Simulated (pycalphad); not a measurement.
## Phase fractions of Zr-1.22Sn (at.%)

Computed with pycalphad from the COST 507 light-alloy database (1999), at 1 atm. The data set is of 1999 and partly superseded. Amounts are mole fractions of atoms.

```csv
T (K),bcc,hcp,SNZR4
975,-,1.000,-
900,-,0.976,0.024
825,-,0.956,0.044
750,-,0.946,0.054
675,-,0.941,0.059
600,-,0.940,0.060
525,-,0.939,0.061
```

Database names, with the compositions (at.%) that they take in these runs: SNZR4: Zr 80 Sn 20.
